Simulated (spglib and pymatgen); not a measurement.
## Sr(MnAs)$_{2}$ in P-3m1

Space group P-3m1 (No. 164); a = 4.0763 Å, b = 4.0763 Å, c = 7.3515 Å, α = 90.00°, β = 90.00°, γ = 120.00°

```csv
atom,site,symmetry,x,y,z
Sr,1a,-3m.,0.0000,0.0000,0.0000
Mn,2d,3m.,0.6667,0.3333,0.3877
As,2d,3m.,0.3333,0.6667,0.2820
```

Q: Describe the stacking of atomic layers parallel to (012) and the surface mesh of an ideal cut.

A: Surface mesh 4.076 Å × 10.193 Å, angle 90.0°, area 41.55 Å². The stacking repeats (up to a lateral shift) every 2.546 Å. Layers (atoms within 0.1 Å grouped), per mesh:

| layer | height (Å) | atoms | gap to next (Å) |
|---|---|---|---|
| 1 | 0.00 | As | 0.31 |
| 2 | 0.31 | Mn | 0.28 |
| 3 | 0.59 | Sr | 0.28 |
| 4 | 0.86 | Mn | 0.31 |
| 5 | 1.18 | As | 1.37 |

Structure: Materials Project mp-4343, relaxed with DFT. (spglib and pymatgen; tolerance 0.01 Å.)
